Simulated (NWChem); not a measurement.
Two isomers of C$_{3}$H$_{7}$FSi, each optimised at PBE0/def2-SVP with NWChem. Flexible species stand in one conformer each, which need not be the lowest. For one or both, no frequency run checked for a minimum.

A: C=C[Si@H](F)C
B: C(C[SiH2]F)=C

Q: Which is lower in energy, by how much, and how do their other properties compare?

A: A is lower by 9.3 kcal/mol in electronic energy.
```json
[
 {"": "highest occupied level (eV)", "A": "-7.94", "B": "-7.36"},
 {"": "orbital gap (eV)", "A": "7.59", "B": "7.33"},
 {"": "dipole (D)", "A": "1.77", "B": "1.48"}
]
```
